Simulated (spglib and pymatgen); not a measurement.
## Nd5Ga3 in I4/mcm

Space group I4/mcm (No. 140); a = b = 7.877 Å, c = 14.556 Å, α = β = γ = 90.00°

```csv
atom,site,symmetry,x,y,z
Nd,4c,4/m..,0.0000,0.0000,0.0000
Nd,16l,..m,0.3254,0.1746,0.1488
Ga,4a,422,0.0000,0.0000,0.2500
Ga,8h,m.2m,0.1159,0.3841,0.0000
```

Q: What layers does a cut along (001) meet, and what is the surface unit cell?

A: Surface mesh 7.877 Å × 7.877 Å, angle 90.0°, area 62.05 Å². The stacking repeats (up to a lateral shift) every 7.278 Å. Layers (atoms within 0.1 Å grouped), per mesh:

```tsv
layer	height (Å)	atoms	gap to next (Å)
1	0.00	Nd4	1.47
2	1.47	Ga2	1.47
3	2.95	Nd4	2.17
4	5.11	Ga4 Nd2	2.17
```

The structure is the DFT-relaxed one (GGA, GGA+U or r2SCAN) of Materials Project entry mp-1106252. Analysis: spglib and pymatgen, 0.01 Å.
